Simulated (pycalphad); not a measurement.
Source of the numbers: pycalphad with the COST 507 light-alloy database (1999); pressure 1 atm. The database dates from 1999; later assessments differ in places, in temperatures and in the compounds included. Kinetics are ignored, which matters at the lower temperatures.

**Al-0.51Cu (at.%): equilibrium cooling sequence**

```
T (K)     phases above         phases below
-----  ---------------  -------------------
930.3           LIQUID      FCC_A1 + LIQUID
902.6  FCC_A1 + LIQUID               FCC_A1
651.9           FCC_A1  ALCU_THETA + FCC_A1
```

Changes were sought between steps of 25 K, so a narrower field can be missed.

Database names, with the compositions (at.%) that they take in these runs: ALCU_THETA: Al 67 Cu 33. FCC_A1 is fcc.
